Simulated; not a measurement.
# W2NO2 MXene monolayer in a perpendicular field, part 2 of 2

Aim: how the W2NO2 MXene monolayer screens a field along its normal, and what the field does to its bands. A positive field points along +c.

Plane-wave DFT, PBE-D3(BJ), built-in PAW.

So far. Step 10 (Field on, atoms free, field -0.1 V/Å): The dipole is -0.0263 e·Å.

## Step 11: Response, atoms relaxed (continued)

Local field over the applied field, running mean. From the potentials at -0.1 and 0.1 V/Å; running mean over 2.5 Å. The local field over applied field by z:

| z (Å) | local field over applied field |
| --- | --- |
| 4.14 | 1.000 |
| 4.58 | 1.000 |
| 4.88 | 1.000 |
| 5.32 | 0.999 |
| 5.61 | 0.997 |
| 6.06 | 0.991 |
| 6.35 | 0.982 |
| 6.80 | 0.946 |
| 7.09 | 0.875 |
| 7.54 | 0.789 |
| 7.83 | 0.783 |
| 8.27 | 0.695 |
| 8.57 | 0.493 |
| 9.01 | 0.206 |
| 9.46 | 0.0246 |
| 9.75 | 0.0760 |
| 10.19 | 0.0978 |
| 10.49 | -0.0366 |
| 10.93 | -0.143 |
| 11.23 | -0.143 |
| 11.67 | -0.0366 |
| 11.97 | 0.0978 |
| 12.41 | 0.0760 |
| 12.71 | 0.0246 |
| 13.15 | 0.206 |
| 13.59 | 0.493 |
| 13.89 | 0.695 |
| 14.33 | 0.783 |
| 14.63 | 0.789 |
| 15.07 | 0.875 |
| 15.37 | 0.946 |
| 15.81 | 0.982 |
| 16.10 | 0.991 |
| 16.55 | 0.997 |
| 16.84 | 0.999 |
| 17.29 | 1.000 |
| 17.58 | 1.000 |
| 18.03 | 1.000 |

Electrons, planar mean, per unit field. Table of induced electron density by z:

z (Å), induced electron density (e/Å³ per V/Å) and a bar from the least value:
```
     4.14     0.0000 ###############
     4.58     0.0000 ###############
     4.88     0.0000 ###############
     5.32     0.0000 ###############
     5.61     0.0000 ###############
     6.06     0.0000 ###############
     6.35     0.0001 ###############
     6.80     0.0002 ###############
     7.09     0.0004 ###############
     7.54     0.0013 ################
     7.83     0.0026 ################
     8.27     0.0079 ###################
     8.57     0.0148 ######################
     9.01    -0.0036 #############
     9.46    -0.0323 
     9.75    -0.0188 ######
    10.19     0.0061 ##################
    10.49     0.0218 #########################
    10.93     0.0072 ##################
    11.23    -0.0072 ############
    11.67    -0.0218 #####
    11.97    -0.0061 ############
    12.41     0.0188 ########################
    12.71     0.0323 ##############################
    13.15     0.0036 #################
    13.59    -0.0148 ########
    13.89    -0.0079 ###########
    14.33    -0.0026 ##############
    14.63    -0.0013 ##############
    15.07    -0.0004 ###############
    15.37    -0.0002 ###############
    15.81    -0.0001 ###############
    16.10     0.0000 ###############
    16.55     0.0000 ###############
    16.84     0.0000 ###############
    17.29     0.0000 ###############
    17.58     0.0000 ###############
    18.03     0.0000 ###############
```

The induced dipole is that of a conductor 5.46 Å thick.

## Step 12: The same run with other settings

This step: plane-wave DFT, PBE-D3(BJ), built-in PAW.

A run with a changed input: it repeats the earlier run at 0.1 V/Å with scf.lower_state_search to off, scf.mixing.preconditioner to none and kpoints.mp_grid.grid from [18, 18, 1] to [9, 9, 1].

The input, input.yaml:

```yaml
crystal:
  lattice:
    - [3.171545699, 0.0, 0.0]
    - [-1.5857728495, 2.7466391446, 0.0]
    - [0.0, 0.0, 22.1620108616]
  atoms:
    - { symbol: O, position: [0.3333333333, 0.6666666667, 0.4061003334] }
    - { symbol: W, position: [0.6666666667, 0.3333333333, 0.4532718033] }
    - { symbol: "N", position: [0.0, 0.0, 0.5] }
    - { symbol: W, position: [0.3333333333, 0.6666666667, 0.5467281967] }
    - { symbol: O, position: [0.6666666667, 0.3333333333, 0.5938996666] }
kpoints:
  mp_grid: { grid: [9, 9, 1] }
  band_path:
    path: [[0, 0, 0], [0.5, 0, 0], [0.33333333, 0.33333333, 0], [0, 0, 0]]
    npoints: 16
hamiltonian:
  xc: pbe
  dispersion: d3bj
scf:
  occupations: { method: fermi_dirac, width: 0.02585 }
  convergence: { dr2_threshold: 1.0e-10 }
  lower_state_search: "off"
  mixing: { preconditioner: none }
efield:
  axis: 3
  dipole_correction: true
  ramp_position: 0.97
  ramp_width: 0.06
  amplitude: 0.1
output:
  write_potential: true
  write_density: true
  volumetric_format: npy
```

Command:

```console
$ dft run input.yaml --threads 4 --pin off --max-ram 6144MiB --backend cpu --events-out ev --progress --plain --runs-dir out
```

The job ended after 3.3 s (4 threads of Intel Xeon 6975P-C (Granite Rapids), shared host; peak memory 0.61 GiB).

| quantity | this run | earlier run | difference |
| --- | --- | --- | --- |
| dipole along the normal (e·Å) | 0.02480 | 0.02480 | 2.3e-6 |

The dipole moves by under 0.5 % or 5e-5 e·Å. The run took 16 SCF cycles against 11.

The change did no harm here.

## Step 13: A changed input

Another changed input: it repeats the earlier run at 0.1 V/Å with efield.dipole_correction from true to false.

input.yaml, as its differences from that of step 12:

```diff
@@ -12,3 +12,3 @@
 kpoints:
-  mp_grid: { grid: [9, 9, 1] }
+  mp_grid: { grid: [18, 18, 1] }
   band_path:
@@ -22,7 +22,5 @@
   convergence: { dr2_threshold: 1.0e-10 }
-  lower_state_search: "off"
-  mixing: { preconditioner: none }
 efield:
   axis: 3
-  dipole_correction: true
+  dipole_correction: false
   ramp_position: 0.97
```

Elapsed: 5.5 s, on 4 threads; peak memory 0.72 GiB; 21 s of CPU time.

| quantity | this run | earlier run | difference |
| --- | --- | --- | --- |
| dipole along the normal (e·Å) | 0.03232 | 0.02480 | 0.0075 |

With the dipole correction off, the periodic images add a field of their own to the typed one.

It moves by +0.00752 e·Å.

These numbers are not those of the isolated slab.

## Step 14: What came out

| Quantity | Value |
| --- | --- |
| gap without field | none |
| work function, upper face | 5.52 eV |
| equivalent conductor thickness, atoms held | 5.15 Å |
| equivalent conductor thickness, atoms relaxed | 5.46 Å |

**Reading.** The induced dipole equals that of a perfect conductor 5.15 Å thick, while the outer atoms lie 4.16 Å apart. Letting the atoms follow the field adds 0.31 Å to the equivalent conductor thickness: the ionic part of the response. There is no gap over 0.03 eV, with or without the field. The first relaxation ran with spin and lost its moment, and the later runs have none; other magnetic states were not tried. Spin-orbit coupling is left out, which matters for the bands of elements this heavy. The MXene's terminations sit over the metal atoms of its far layer; the site over carbon or nitrogen, which some compounds prefer, was not run.

[Logs are printed without paths, hosts, clocks, repeated set-up lines and the standing remarks that a program may print on its own settings, such as how far it seeks lower states.]

[Hosts, paths, dates, database ids (printed as entryN), source tags and the programs' standing remarks are cut or masked in the printed files.]

[Maps of the electrostatic potential energy from the program leave out the sawtooth potential of an applied field or a dipole correction, so their vacuum need not be flat; planar profiles and work functions include it.]
